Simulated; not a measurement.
The multiplicity is imposed and other spin states were not computed.

The numbers are results of r2SCAN-D4/def2-SVP, not measurements. No frequencies were computed at this level.

Input for the program:
```yaml
crystal:
  periodic: [false, false, false]
  atoms:
    - { symbol: Cd, position_ang: [-0.504145, -0.205581, -1.318281] }
    - { symbol: O, position_ang: [1.409293, -0.482464, -0.77616] }
    - { symbol: C, position_ang: [1.968297, 0.621908, -0.130558] }
    - { symbol: H, position_ang: [2.276554, 1.404809, -0.842872] }
    - { symbol: H, position_ang: [2.865689, 0.261717, 0.385774] }
    - { symbol: H, position_ang: [1.295352, 1.062788, 0.627233] }
    - { symbol: O, position_ang: [-1.562778, 0.339786, 0.298348] }
    - { symbol: C, position_ang: [-1.45411, -0.556806, 1.363171] }
    - { symbol: H, position_ang: [-2.095414, -1.44307, 1.224923] }
    - { symbol: H, position_ang: [-1.800442, -0.024929, 2.256937] }
    - { symbol: H, position_ang: [-0.413958, -0.883608, 1.54528] }
basis:
  gaussian: { orbitals: def2-svp }
hamiltonian:
  xc: r2scan
  dispersion: d4
relax:
  max_steps: 150
```

Output:

```
[...]
1258 factors; their error is unknown
mean field -10822.39907118 eV, -397.7158301802 hartree, gradient 1.9e-5 eV, S^2 0.000000; 0 other end points of the search recorded, 0 dependent functions left out
reference -10822.39908613 eV, -397.7158307297 hartree; 27, 27 occupied and 90, 90 virtual orbitals, 1258 factors
relax step   9: F+E_penalty+E_count = -10822.44433969 eV  Δ(F+E_penalty+E_count) = -3.792e-2 eV  max|allowed force component| = 2.733e-1 eV/Å  Δτ_max = 0.1931 Å  (29 SCF iters, accepted)
these checks for a lower state are left out or cut short: starts, cluster_reference, orbital_swaps, neighbouring_geometries, increment
1258 factors; their error is unknown
mean field -10822.42295644 eV, -397.7167079474 hartree, gradient 1.5e-5 eV, S^2 0.000000; 0 other end points of the search recorded, 0 dependent functions left out
reference -10822.42297135 eV, -397.7167084954 hartree; 27, 27 occupied and 90, 90 virtual orbitals, 1258 factors
relax step  10: F+E_penalty+E_count = -10822.46784770 eV  Δ(F+E_penalty+E_count) = -2.351e-2 eV  max|allowed force component| = 3.366e-1 eV/Å  Δτ_max = 0.1950 Å  (29 SCF iters, accepted)
these checks for a lower state are left out or cut short: starts, cluster_reference, orbital_swaps, neighbouring_geometries, increment
1258 factors; their error is unknown
mean field -10822.45150614 eV, -397.7177571294 hartree, gradient 1.7e-5 eV, S^2 0.000000; 0 other end points of the search recorded, 0 dependent functions left out
reference -10822.45152098 eV, -397.7177576748 hartree; 27, 27 occupied and 90, 90 virtual orbitals, 1258 factors
relax step  11: F+E_penalty+E_count = -10822.49630596 eV  Δ(F+E_penalty+E_count) = -2.846e-2 eV  max|allowed force component| = 1.664e-1 eV/Å  Δτ_max = 0.1999 Å  (34 SCF iters, accepted)
these checks for a lower state are left out or cut short: starts, cluster_reference, orbital_swaps, neighbouring_geometries, increment
1258 factors; their error is unknown
mean field evaluation 96: about -10822.5023 eV, gradient 9.0e-2 eV
mean field -10822.46413483 eV, -397.7182212253 hartree, gradient 1.6e-5 eV, S^2 0.000000; 0 other end points of the search recorded, 0 dependent functions left out
reference -10822.46414968 eV, -397.7182217712 hartree; 27, 27 occupied and 90, 90 virtual orbitals, 1258 factors
relax step  12: F+E_penalty+E_count = -10822.50888214 eV  Δ(F+E_penalty+E_count) = -1.258e-2 eV  max|allowed force component| = 1.071e-1 eV/Å  Δτ_max = 0.1116 Å  (30 SCF iters, accepted)
these checks for a lower state are left out or cut short: starts, cluster_reference, orbital_swaps, neighbouring_geometries, increment
1258 factors; their error is unknown
mean field -10822.46856960 eV, -397.7183842003 hartree, gradient 2.4e-5 eV, S^2 0.000000; 0 other end points of the search recorded, 0 dependent functions left out
reference -10822.46858438 eV, -397.7183847433 hartree; 27, 27 occupied and 90, 90 virtual orbitals, 1258 factors
relax step  13: F+E_penalty+E_count = -10822.51325455 eV  Δ(F+E_penalty+E_count) = -4.372e-3 eV  max|allowed force component| = 9.150e-3 eV/Å  Δτ_max = 0.0859 Å  (29 SCF iters, accepted)
these checks for a lower state are left out or cut short: starts, cluster_reference, orbital_swaps, neighbouring_geometries, increment
1258 factors; their error is unknown
mean field -10822.44955073 eV, -397.7176852697 hartree, gradient 8.6e-6 eV, S^2 0.000000; 0 other end points of the search recorded, 0 dependent functions left out
reference -10822.44956560 eV, -397.7176858159 hartree; 27, 27 occupied and 90, 90 virtual orbitals, 1258 factors
relax step  14: F+E_penalty+E_count = -10822.49412130 eV  Δ(F+E_penalty+E_count) = +1.913e-2 eV  max|allowed force component| = 5.030e-1 eV/Å  Δτ_max = 0.1958 Å  (30 SCF iters, rejected (line search))
these checks for a lower state are left out or cut short: starts, cluster_reference, orbital_swaps, neighbouring_geometries, increment
1258 factors; their error is unknown
mean field -10822.47034509 eV, -397.7184494483 hartree, gradient 2.1e-5 eV, S^2 0.000000; 0 other end points of the search recorded, 0 dependent functions left out
reference -10822.47035985 eV, -397.7184499905 hartree; 27, 27 occupied and 90, 90 virtual orbitals, 1258 factors
relax step  15: F+E_penalty+E_count = -10822.51497182 eV  Δ(F+E_penalty+E_count) = -1.717e-3 eV  max|allowed force component| = 1.436e-2 eV/Å  Δτ_max = 0.0641 Å  (30 SCF iters, accepted)
these checks for a lower state are left out or cut short: starts, cluster_reference, orbital_swaps, neighbouring_geometries, increment
1258 factors; their error is unknown
mean field evaluation 128: about -10822.4699 eV, gradient 1.1e-5 eV
mean field -10822.46988657 eV, -397.7184325980 hartree, gradient 1.1e-5 eV, S^2 0.000000; 0 other end points of the search recorded, 0 dependent functions left out
reference -10822.46990140 eV, -397.7184331428 hartree; 27, 27 occupied and 90, 90 virtual orbitals, 1258 factors
relax step  16: F+E_penalty+E_count = -10822.51446378 eV  Δ(F+E_penalty+E_count) = +5.080e-4 eV  max|allowed force component| = 1.666e-1 eV/Å  Δτ_max = 0.0977 Å  (29 SCF iters, rejected (line search))
these checks for a lower state are left out or cut short: starts, cluster_reference, orbital_swaps, neighbouring_geometries, increment
1258 factors; their error is unknown
mean field -10822.47094929 eV, -397.7184716522 hartree, gradient 1.7e-5 eV, S^2 0.000000; 0 other end points of the search recorded, 0 dependent functions left out
reference -10822.47096408 eV, -397.7184721956 hartree; 27, 27 occupied and 90, 90 virtual orbitals, 1258 factors
relax step  17: F+E_penalty+E_count = -10822.51557245 eV  Δ(F+E_penalty+E_count) = -6.006e-4 eV  max|allowed force component| = 5.702e-2 eV/Å  Δτ_max = 0.0488 Å  (29 SCF iters, accepted)
these checks for a lower state are left out or cut short: starts, cluster_reference, orbital_swaps, neighbouring_geometries, increment
1258 factors; their error is unknown
mean field -10822.47205106 eV, -397.7185121413 hartree, gradient 1.7e-5 eV, S^2 0.000000; 0 other end points of the search recorded, 0 dependent functions left out
reference -10822.47206589 eV, -397.7185126864 hartree; 27, 27 occupied and 90, 90 virtual orbitals, 1258 factors
relax step  18: F+E_penalty+E_count = -10822.51666366 eV  Δ(F+E_penalty+E_count) = -1.091e-3 eV  max|allowed force component| = 4.433e-2 eV/Å  Δτ_max = 0.0488 Å  (29 SCF iters, accepted)
these checks for a lower state are left out or cut short: starts, cluster_reference, orbital_swaps, neighbouring_geometries, increment
1258 factors; their error is unknown
mean field -10822.47251871 eV, -397.7185293272 hartree, gradient 1.8e-5 eV, S^2 0.000000; 0 other end points of the search recorded, 0 dependent functions left out
reference -10822.47253359 eV, -397.7185298739 hartree; 27, 27 occupied and 90, 90 virtual orbitals, 1258 factors
relax step  19: F+E_penalty+E_count = -10822.51712769 eV  Δ(F+E_penalty+E_count) = -4.640e-4 eV  max|allowed force component| = 6.154e-2 eV/Å  Δτ_max = 0.0426 Å  (29 SCF iters, accepted)
these checks for a lower state are left out or cut short: starts, cluster_reference, orbital_swaps, neighbouring_geometries, increment
1258 factors; their error is unknown
mean field -10822.47300235 eV, -397.7185471007 hartree, gradient 1.7e-5 eV, S^2 0.000000; 0 other end points of the search recorded, 0 dependent functions left out
reference -10822.47301725 eV, -397.7185476484 hartree; 27, 27 occupied and 90, 90 virtual orbitals, 1258 factors
relax step  20: F+E_penalty+E_count = -10822.51761545 eV  Δ(F+E_penalty+E_count) = -4.878e-4 eV  max|allowed force component| = 5.304e-2 eV/Å  Δτ_max = 0.0321 Å  (29 SCF iters, accepted)
these checks for a lower state are left out or cut short: starts, cluster_reference, orbital_swaps, neighbouring_geometries, increment
1258 factors; their error is unknown
mean field evaluation 160: about -10822.4734 eV, gradient 1.8e-1 eV
mean field -10822.47349960 eV, -397.7185653744 hartree, gradient 1.8e-5 eV, S^2 0.000000; 0 other end points of the search recorded, 0 dependent functions left out
reference -10822.47351453 eV, -397.7185659231 hartree; 27, 27 occupied and 90, 90 virtual orbitals, 1258 factors
relax step  21: F+E_penalty+E_count = -10822.51812950 eV  Δ(F+E_penalty+E_count) = -5.141e-4 eV  max|allowed force component| = 4.649e-2 eV/Å  Δτ_max = 0.0478 Å  (29 SCF iters, accepted)
these checks for a lower state are left out or cut short: starts, cluster_reference, orbital_swaps, neighbouring_geometries, increment
1258 factors; their error is unknown
mean field -10822.47375636 eV, -397.7185748101 hartree, gradient 1.7e-5 eV, S^2 0.000000; 0 other end points of the search recorded, 0 dependent functions left out
reference -10822.47377130 eV, -397.7185753590 hartree; 27, 27 occupied and 90, 90 virtual orbitals, 1258 factors
relax step  22: F+E_penalty+E_count = -10822.51838955 eV  Δ(F+E_penalty+E_count) = -2.601e-4 eV  max|allowed force component| = 4.528e-2 eV/Å  Δτ_max = 0.0370 Å  (29 SCF iters, accepted)
these checks for a lower state are left out or cut short: starts, cluster_reference, orbital_swaps, neighbouring_geometries, increment
1258 factors; their error is unknown
mean field -10822.47393313 eV, -397.7185813063 hartree, gradient 1.7e-5 eV, S^2 0.000000; 0 other end points of the search recorded, 0 dependent functions left out
reference -10822.47394807 eV, -397.7185818552 hartree; 27, 27 occupied and 90, 90 virtual orbitals, 1258 factors
relax step  23: F+E_penalty+E_count = -10822.51856792 eV  Δ(F+E_penalty+E_count) = -1.784e-4 eV  max|allowed force component| = 3.863e-2 eV/Å  Δτ_max = 0.0241 Å  (30 SCF iters, accepted)
these checks for a lower state are left out or cut short: starts, cluster_reference, orbital_swaps, neighbouring_geometries, increment
1258 factors; their error is unknown
mean field -10822.47413365 eV, -397.7185886753 hartree, gradient 1.8e-5 eV, S^2 0.000000; 0 other end points of the search recorded, 0 dependent functions left out
reference -10822.47414858 eV, -397.7185892240 hartree; 27, 27 occupied and 90, 90 virtual orbitals, 1258 factors
relax step  24: F+E_penalty+E_count = -10822.51876194 eV  Δ(F+E_penalty+E_count) = -1.940e-4 eV  max|allowed force component| = 1.684e-2 eV/Å  Δτ_max = 0.0243 Å  (30 SCF iters, accepted)
these checks for a lower state are left out or cut short: starts, cluster_reference, orbital_swaps, neighbouring_geometries, increment
1258 factors; their error is unknown
mean field evaluation 192: about -10822.4742 eV, gradient 1.6e-5 eV
mean field -10822.47418363 eV, -397.7185905119 hartree, gradient 1.6e-5 eV, S^2 0.000000; 0 other end points of the search recorded, 0 dependent functions left out
reference -10822.47419856 eV, -397.7185910604 hartree; 27, 27 occupied and 90, 90 virtual orbitals, 1258 factors
relax step  25: F+E_penalty+E_count = -10822.51880789 eV  Δ(F+E_penalty+E_count) = -4.595e-5 eV  max|allowed force component| = 2.150e-2 eV/Å  Δτ_max = 0.0174 Å  (31 SCF iters, accepted)
these checks for a lower state are left out or cut short: starts, cluster_reference, orbital_swaps, neighbouring_geometries, increment
1258 factors; their error is unknown
mean field -10822.47423512 eV, -397.7185924042 hartree, gradient 1.6e-5 eV, S^2 0.000000; 0 other end points of the search recorded, 0 dependent functions left out
reference -10822.47425004 eV, -397.7185929525 hartree; 27, 27 occupied and 90, 90 virtual orbitals, 1258 factors
relax step  26: F+E_penalty+E_count = -10822.51885822 eV  Δ(F+E_penalty+E_count) = -5.033e-5 eV  max|allowed force component| = 1.088e-2 eV/Å  Δτ_max = 0.0203 Å  (30 SCF iters, accepted)
these checks for a lower state are left out or cut short: starts, cluster_reference, orbital_swaps, neighbouring_geometries, increment
1258 factors; their error is unknown
mean field -10822.47424723 eV, -397.7185928491 hartree, gradient 1.2e-5 eV, S^2 0.000000; 0 other end points of the search recorded, 0 dependent functions left out
reference -10822.47426215 eV, -397.7185933973 hartree; 27, 27 occupied and 90, 90 virtual orbitals, 1258 factors
relax step  27: F+E_penalty+E_count = -10822.51887074 eV  Δ(F+E_penalty+E_count) = -1.252e-5 eV  max|allowed force component| = 1.842e-3 eV/Å  Δτ_max = 0.0029 Å  (25 SCF iters, accepted)
1258 factors; their error is unknown
mean field evaluation 224: about -10822.4742 eV, gradient 3.5e-5 eV
mean field -10822.47424723 eV, -397.7185928491 hartree, gradient 1.2e-5 eV, S^2 0.000000; 1 other end points of the search recorded, 0 dependent functions left out
reference -10822.47426215 eV, -397.7185933973 hartree; 27, 27 occupied and 90, 90 virtual orbitals, 1258 factors
Total energy: -10822.51888565 eV, -397.7202332810 hartree
Atom 0 at    -0.074061    -0.070037    -0.224714 Å, force    -0.000306    -0.001842    -0.000480 eV/Å
Atom 1 at     1.690707    -0.022769    -1.089656 Å, force    -0.000276     0.000485    -0.000275 eV/Å
Atom 2 at     2.758999     0.721847    -0.573668 Å, force     0.000745     0.001447     0.000644 eV/Å
Atom 3 at     2.556208     1.811661    -0.502928 Å, force     0.000294    -0.001225     0.000117 eV/Å
Atom 4 at     3.624466     0.604632    -1.253441 Å, force    -0.000217    -0.000085     0.000425 eV/Å
Atom 5 at     3.096226     0.385748     0.429772 Å, force     0.000150     0.000294    -0.000731 eV/Å
Atom 6 at    -1.949329    -0.153335     0.359385 Å, force    -0.000760     0.000575    -0.000428 eV/Å
Atom 7 at    -2.325536    -0.682138     1.600677 Å, force     0.000730    -0.000723     0.000748 eV/Å
Atom 8 at    -2.038464    -1.745658     1.743273 Å, force     0.000078     0.001157    -0.000244 eV/Å
Atom 9 at    -3.428836    -0.639438     1.676442 Å, force     0.000009     0.000153     0.000005 eV/Å
Atom 10 at    -1.926044    -0.115964     2.468652 Å, force    -0.000446    -0.000236     0.000219 eV/Å
Dipole moment:     0.130827     0.041307     0.332201 e Å
```

Cost: about 100 core-seconds (a rough figure).
